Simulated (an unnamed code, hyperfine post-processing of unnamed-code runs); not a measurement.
# Li3Mn3O4F4: working out a paramagnetic 7Li shift

A spin-polarised calculation (DFT, PBEsol+U, plane-wave PAW, default files (PAW set soft_2), collinear spin, scalar-relativistic; the unnamed code) with all Mn moments parallel (S = 2 each) puts a spin density ρ↑ − ρ↓ of 0.01671 e/Å³, counted along the moments, at one Li nucleus (9 Mn through links of 116 to 122° (7) and 128° (2)). Take g = 2, spin-only moments and Θ = 0 K (a pure Curie law); γ/2π of 7Li is 16.5483 MHz/T.

**Task.** Find the contact field, the hyperfine constant and the contact shift at 340 K and 250 K, supposing that the crystal is a paramagnet with these local moments at both.

1. A spin density ρ_s carries a moment density μB ρ_s, and the contact field is B_c = (2μ₀/3) μB ρ_s. For 1 e/Å³ that is 7.769 T, so B_c = 0.1298 T.

2. With H = A S·I summed over the ions, A = γB_c/(2πS) = 16.5483 × 0.1298 / 2 = 1.07 MHz.

3. In a field B0 the paramagnet reaches only a fraction of saturation, M/M_sat = g μB (S + 1) B0 / [3 k_B (T − Θ)]. At 340 K this is 3.9513e-03 per tesla, or 4.62 % at 11.7 T.

4. The shift is that fraction of B_c over B0, so B0 drops out: δ = 0.1298 × 3.9513e-03 × 10⁶ = 513 ppm at 340 K.

5. At 250 K it scales by (340 − Θ)/(250 − Θ) = 1.360, to 698 ppm.

6. The sign says that the spin at the nucleus is parallel to the Mn moments, as where half-filled orbitals delocalise onto the site. Over this level and the 2 others of the session's ladder with the same moment and an open gap (any hybrids aside), the field runs from 0.130 to 0.152 T. Spin flips in this cell gave a rough Θ of 217 K, not relied on, which would scale the first shift by 2.77. Orbital and pseudocontact parts are not included.

Wall times in the study that this comes from, which may hold more runs than are used here (unnamed code, Li3Mn3O4F4, 14 atoms), all on 4 threads of Intel Xeon 6975P-C (Granite Rapids), shared host:

| run | level | k-mesh | cutoff | runs | wall time |
| --- | --- | --- | --- | --- | --- |
| relaxation of atoms and fields at the nuclei | PBEsol+U, spin-polarised | 4×4×4 | 420 eV | 1 | 19 s |
| SCF and fields at the nuclei | PBEsol+U, spin-polarised | 4×4×4 | 420 eV | 3 | 8 to 15 s each |
| SCF and fields at the nuclei | LDA+U, spin-polarised | 4×4×4 | 420 eV | 1 | 7.7 s |
| SCF and fields at the nuclei | r2SCAN+U, spin-polarised | 4×4×4 | 500 eV | 1 | 17 s |
| SCF and fields at the nuclei | HSE06, spin-polarised | 3×3×3 | 420 eV | 1 | 44 s |
| SCF and fields at the nuclei (altered settings) | PBEsol+U, spin-polarised | 4×4×4 | 420 eV | 2 | 10 to 12 s each |

[Hosts, paths, dates, database ids (printed as entryN), source tags and the programs' standing remarks are cut or masked in the printed files.]
